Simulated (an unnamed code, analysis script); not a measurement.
# Energy of spin spirals in CrPdO2, part 2 of 2

Spirals are solved in the crystal's own cell at each q. What do they say of the order in CrPdO2?

unnamed code; PBE with U = 3.5 eV on Cr d, PAW set soft_2.

So far. Step 3 (Denser mesh): The run ends ferromagnetic, with a net moment of 2.93 μB a cell, against 2.87 μB on the first mesh. Step 4 (q = (0, 0, 0)): The largest moment is 2.45 μB, against 2.45 μB in the collinear run.

### Step 5. q = (0.333, 0.333, 0.333)

Level of this step: unnamed-code DFT, spin spiral by the generalised Bloch theorem, no spin-orbit coupling; PBE+U, PAW default (unnamed code).

Only q changes. The cell stays that of the crystal, since the generalised Bloch theorem carries the rotation from cell to cell.

Input file input.yaml:

```yaml
crystal:
  lattice:
    - [1.4720562901, 0.8498920953, 6.0193976397]
    - [-1.4720562901, 0.8498920953, 6.0193976397]
    - [0.0, -1.6997841907, 6.0193976397]
  atoms:
    - { symbol: Cr, position: [0.5, 0.5, 0.5], spin: 2.45, spin_axis: [1.0, 0.0, 0.0] }
    - { symbol: Pd, position: [0.0, 0.0, 0.0] }
    - { symbol: O, position: [0.88867409, 0.88867409, 0.88867409] }
    - { symbol: O, position: [0.11132591, 0.11132591, 0.11132591] }
kpoints:
  mp_grid: { grid: [12, 12, 12] }
hamiltonian:
  xc: pbe
  hubbard: { sites: [{ species: Cr, l: d, u_eff: 3.5 }] }
scf:
  occupations: { method: fermi_dirac, width: 0.05 }
  max_iter: 120
  convergence: { dr2_threshold: 1.0e-08 }
basis:
  ecutwfc: 420.0
magnetization:
  noncollinear: true
  spin_spiral: { q: [0.33333333, 0.33333333, 0.33333333] }
checkpoint:
  read: start
```

Command:

```sh
> dft run input.yaml --threads 2 --pin off --max-ram 8192MiB --backend cpu --events-out ev --progress --plain --runs-dir out
```

Numbers of over 12 decimals in the logs are rounded to 6 here.

Output:

```text
[...]
Crystal: 4 atoms, lattice volume = 45.185 Å³
Basis set: ecut = 420 eV, 885 PW (Γ), FFT grids on a1−a2, a2, −a2+a3
Bands: 54, of which v1, the nominal top of the filled ones, is band 44 counted from 1 (43 counted from 0)
Symmetry: 1 space group operations
k-points: 1728
[...]
SCF iter   1: F=—  HF=-11483.865413 eV  |F-HF|=—  |Δ(HF+E_count)|=         —  Δρ=3.04e-3  dr2=7.35e-5  dr2_m=1.30e-3  ethr=7.60e-8  |M|=2.87e0 ∫|m|=3.16e0 μB  |m|>n=0.0e0 m-floor=0.0e0 τ_xc=1.2e-1 mc-row=0.0e0  β_m=0.30  ⟨swp⟩=3.1  Hψ=578602  notcnv=0
eigensolver tolerance schedule calibrated: the retry pair's looser diagonalisation under-reported the residual by θ = 0.55 (0.12/decade); ethr = c·dr2/N_el runs at the constant in force after the calibration composes with the one it found (an armed cap, an earlier calibration), c = 7.1e-2
[...]
SCF iter   2: F=—  HF=-11483.867397 eV  |F-HF|=—  |Δ(HF+E_count)|=   1.98e-3  Δρ=2.40e-3  dr2=2.41e-5  dr2_m=8.13e-4  ethr=7.60e-8  |M|=2.87e0 ∫|m|=3.17e0 μB  |m|>n=0.0e0 m-floor=0.0e0 τ_xc=8.7e-2 mc-row=0.0e0  β_m=0.62  ⟨swp⟩=2.0  Hψ=162689  notcnv=0
[...]
SCF iter   8: F=-11483.869885 eV  HF=-11483.869885 eV  |F-HF|=6.57e-10  |Δ(HF+E_count)|=   3.59e-9  Δρ=2.10e-6  dr2=1.26e-9  dr2_m=6.16e-10  ethr=1.62e-11  |M|=2.86e0 ∫|m|=3.18e0 μB  |m|>n=0.0e0 m-floor=0.0e0 τ_xc=7.4e-3 mc-row=0.0e0  ⟨swp⟩=3.0  Hψ=199401  notcnv=0
SCF 1 converged in 8 iterations: F = -11483.869885 eV  dr2 = 1.26e-9
[...]
SCF converged after 8 iterations
Magnetization: |M| = 2.8578 μB,  M = (+2.8578, -0.0000, +0.0000) μB
Absolute magnetization: 3.1827 μB (∫|m|, with the PAW one-centre terms)
  site 0: m = (+2.4436, -0.0000, +0.0000) μB, |m| = 2.4436 μB  (R = 0.81 Å)
  site 1: m = (-0.0416, +0.0000, -0.0000) μB, |m| = 0.0416 μB  (R = 0.83 Å)
  site 2: m = (-0.0343, +0.0144, -0.0000) μB, |m| = 0.0372 μB  (R = 0.81 Å)
  site 3: m = (-0.0343, -0.0144, -0.0000) μB, |m| = 0.0372 μB  (R = 0.81 Å)
Free energy (F): -11483.869885 eV
[...]
Internal energy: -11483.861943 eV  (E = F + TS)
E sigma→0 (E₀):  -11483.865914 eV
Entropy (-TS):   -0.007942 eV (-1.985 meV/atom)
Fermi energy:    13.681161 eV
[...]
```

Wall time 12 min (2 threads of Arm Neoverse V1, shared host); peak memory 7.5 GiB.

The energy of the cell lies 1.44 meV above that at q = 0, and the largest moment is 2.44 μB against 2.45 μB.

### Step 6. q = (0.5, -0.167, 0.167)

input.yaml: that of step 5 with these lines changed.

```diff
@@ -23,3 +23,3 @@
   noncollinear: true
-  spin_spiral: { q: [0.33333333, 0.33333333, 0.33333333] }
+  spin_spiral: { q: [0.5, -0.16666667, 0.16666667] }
 checkpoint:
```

Output:

```text
[...]
Crystal: 4 atoms, lattice volume = 45.185 Å³
Basis set: ecut = 420 eV, 885 PW (Γ), FFT grids on a1−a2, a2, −a2+a3
Bands: 54, of which v1, the nominal top of the filled ones, is band 44 counted from 1 (43 counted from 0)
Symmetry: 1 space group operations
k-points: 1728
[...]
site 1: m = (-0.0000, +0.0000, -0.0000) μB, |m| = 0.0000 μB  (R = 0.83 Å)
  site 2: m = (+0.0001, -0.0002, -0.0000) μB, |m| = 0.0002 μB  (R = 0.81 Å)
  site 3: m = (+0.0001, +0.0002, -0.0000) μB, |m| = 0.0002 μB  (R = 0.81 Å)
Free energy (F): -11483.873640 eV
[...]
Internal energy: -11483.863931 eV  (E = F + TS)
E sigma→0 (E₀):  -11483.868785 eV
Entropy (-TS):   -0.009709 eV (-2.427 meV/atom)
Fermi energy:    13.709923 eV
[...]
[key lines of the parts left out:]
SCF converged after 10 iterations
Magnetization: |M| = 2.5005 μB,  M = (+2.5005, +0.0000, +0.0000) μB
```

Run time: 14 min. Hardware: 2 threads; peak memory 8.1 GiB; 28 min of CPU time.

The energy of the cell lies 2.32 meV below that at q = 0, and the largest moment is 2.41 μB against 2.45 μB.

### Step 7. q = (0.5, 0.5, 0.5)

input.yaml: that of step 6 with these lines changed.

```diff
@@ -23,3 +23,3 @@
   noncollinear: true
-  spin_spiral: { q: [0.5, -0.16666667, 0.16666667] }
+  spin_spiral: { q: [0.5, 0.5, 0.5] }
 checkpoint:
```

Output:

```text
[...]
Crystal: 4 atoms, lattice volume = 45.185 Å³
Basis set: ecut = 420 eV, 885 PW (Γ), FFT grids on a1−a2, a2, −a2+a3
Bands: 54, of which v1, the nominal top of the filled ones, is band 44 counted from 1 (43 counted from 0)
Symmetry: 1 space group operations
k-points: 1728
[...]
site 1: m = (+0.0000, -0.0000, -0.0000) μB, |m| = 0.0000 μB  (R = 0.83 Å)
  site 2: m = (-0.0329, +0.0189, -0.0000) μB, |m| = 0.0379 μB  (R = 0.81 Å)
  site 3: m = (-0.0329, -0.0189, -0.0000) μB, |m| = 0.0379 μB  (R = 0.81 Å)
Free energy (F): -11483.868982 eV
[...]
Internal energy: -11483.859861 eV  (E = F + TS)
E sigma→0 (E₀):  -11483.864422 eV
Entropy (-TS):   -0.009121 eV (-2.280 meV/atom)
Fermi energy:    13.681980 eV
[...]
[key lines of the parts left out:]
SCF converged after 9 iterations
Magnetization: |M| = 2.8695 μB,  M = (+2.8695, -0.0000, +0.0000) μB
```

Run time: 13 min. Hardware: 2 threads; peak memory 7.6 GiB; 27 min of CPU time.

The energy of the cell lies 2.34 meV above that at q = 0, and the largest moment is 2.44 μB against 2.45 μB.

### Step 8. q = (0.833, 0.167, 0.5)

input.yaml: that of step 7 with these lines changed.

```diff
@@ -23,3 +23,3 @@
   noncollinear: true
-  spin_spiral: { q: [0.5, 0.5, 0.5] }
+  spin_spiral: { q: [0.83333333, 0.16666667, 0.5] }
 checkpoint:
```

Output:

```text
[...]
Crystal: 4 atoms, lattice volume = 45.185 Å³
Basis set: ecut = 420 eV, 885 PW (Γ), FFT grids on a1−a2, a2, −a2+a3
Bands: 54, of which v1, the nominal top of the filled ones, is band 44 counted from 1 (43 counted from 0)
Symmetry: 1 space group operations
k-points: 1728
[...]
site 1: m = (-0.0000, +0.0000, -0.0000) μB, |m| = 0.0000 μB  (R = 0.83 Å)
  site 2: m = (-0.0002, +0.0001, -0.0000) μB, |m| = 0.0002 μB  (R = 0.81 Å)
  site 3: m = (-0.0002, -0.0001, -0.0000) μB, |m| = 0.0002 μB  (R = 0.81 Å)
Free energy (F): -11483.873640 eV
[...]
Internal energy: -11483.863931 eV  (E = F + TS)
E sigma→0 (E₀):  -11483.868785 eV
Entropy (-TS):   -0.009709 eV (-2.427 meV/atom)
Fermi energy:    13.709924 eV
[...]
[key lines of the parts left out:]
SCF converged after 10 iterations
Magnetization: |M| = 2.4537 μB,  M = (+2.4537, +0.0000, +0.0000) μB
```

Elapsed: 14 min, on 2 threads; peak memory 8.1 GiB.

The energy of the cell lies 2.32 meV below that at q = 0, and the largest moment is 2.41 μB against 2.45 μB.

2 more runs differ from these in the same keys alone and are tabled below.

### Step 9. Another try

A test of how the program answers to a changed input.

input.yaml: that of step 8 with these lines changed.

```diff
@@ -13,3 +13,3 @@
 hamiltonian:
-  xc: pbe
+  xc: b3-lyp
   hubbard: { sites: [{ species: Cr, l: d, u_eff: 3.5 }] }
@@ -24,3 +24 @@
   spin_spiral: { q: [0.83333333, 0.16666667, 0.5] }
-checkpoint:
-  read: start
```

Command:

```sh
> dft run input.yaml --threads 4 --pin off --max-ram 16384MiB --backend cpu --events-out ev --progress --plain --runs-dir out
```

Output:

```text
Error: YAML parse error: error: line 14 column 7: hamiltonian.xc: unknown variant `b3-lyp`, expected one of `lda`, `lda-pw`, `pw92`, `pbe`, `pbesol`, `rpbe`, `revpbe`, `blyp`, `pbe0`, `revpbe0`, `b3lyp`, `b3lyp5`, `hse06`, `wpbeh`, `hiss`, `lc_wpbe`, `cam_b3lyp`, `hf`, `r2scan`, `r2scanh`, `r2scan0`, `r2scan50`
  --> <input>:14:7
   |
12 |   mp_grid: { grid: [12, 12, 12] }
13 | hamiltonian:
14 |   xc: b3-lyp
   |       ^ hamiltonian.xc: unknown variant `b3-lyp`, expected one of `lda`, `lda-pw`, `pw92`, `pbe`, `pbesol`, `rpbe`, `revpbe`, `blyp`, `pbe0`, `revpbe0`, `b3lyp`, `b3lyp5`, `hse06`, `wpbeh`, `hiss`, `lc_wpbe`, `cam_b3lyp`, `hf`, `r2scan`, `r2scanh`, `r2scan0`, `r2scan50`
15 |   hubbard: { sites: [{ species: Cr, l: d, u_eff: 3.5 }] }
16 | scf:
   |
```

It took 0.02 s on 4 threads; peak memory 0.021 GiB.

The run ended with an error.

The program's message: “Error: YAML parse error: error: line 14 column 7: hamiltonian.xc: unknown variant `b3-lyp`, expected one of `lda`, `lda-pw`, `pw92`, `pbe`, `pbesol`, `rpbe`, `revpbe`, `blyp`, `pbe0`, `revpbe0`, `b3ly …”

The change that led to it: hamiltonian.xc = "b3-lyp".

### Step 10. Side runs that gave no result

| changed | outcome |
| --- | --- |
| none (memory cap of the command) | refused or stopped by the program |

### Step 11. The spirals together

```csv
q (reciprocal lattice),path length (1/Å),E(q) − E(0) (meV a magnetic atom),|m| Cr no. 1 (μB)
"(0, 0, 0)",0.000,0.00,2.45
"(0.333, 0.333, 0.333)",0.348,1.44,2.44
"(0.5, 0.5, 0.5)",0.522,2.34,2.44
"(0.667, 0.333, 0.5)",1.233,-0.52,2.42
"(0.833, 0.167, 0.5)",1.945,-2.32,2.41
"(0.5, -0.167, 0.167)",2.293,-2.32,2.41
"(0.5, 0, 0)",3.004,-2.35,2.41
```

### Step 12. Outcome

```
lowest point of the path : q = (0.5, 0, 0), -2.35 meV a magnetic atom from q = 0
highest point            : 2.34 meV a magnetic atom
```

The lowest point, q = (0.5, 0, 0), gains only 2.4 meV a magnetic atom, so little that mesh and basis steps could decide it. The moments change by at most 2 % from their size at q = 0, so they are nearly rigid. Computed site moments are spin alone, inside a sphere; measured ones hold the orbital part and are lowered by fluctuations. Where the measured value is a saturation moment an atom, the cell's net moment is the closer match: 2.93 μB a magnetic atom. No spin model is given, since the shells that these points fix do not link the atoms in all directions. The 7 spiral runs took 90 min of wall time, added up. The state has partly filled levels, and there a U can create or enlarge moments. The mesh is modest for this system and can leave errors of some meV. Energies are free energies at a smearing of 0.05 eV, and with partly filled levels differences shift, at times strongly, as the smearing goes to zero.

Computed beside measured:

```
        quantity  measured  PBE with U = 3.5 eV on Cr d, PAW set soft_2
moment (Cr) (μB)       2.2                               2.45 (+11.2 %)
```

Measured values from arxiv:1403.2804 (2014).

How well it matches: The moment is off by +11.2 %. No cell relaxation is part of this session.

[Logs and program files are shortened in this print: banners, set-up blocks, solver, clock and traceback lines can be left out without a mark of their own.]

[Logs are printed without paths, hosts, clocks, repeated set-up lines and the standing remarks that a program may print on its own settings, such as how far it seeks lower states.]

[Hosts, paths, dates, database ids (printed as entryN), source tags and the programs' standing remarks are cut or masked in the printed files.]
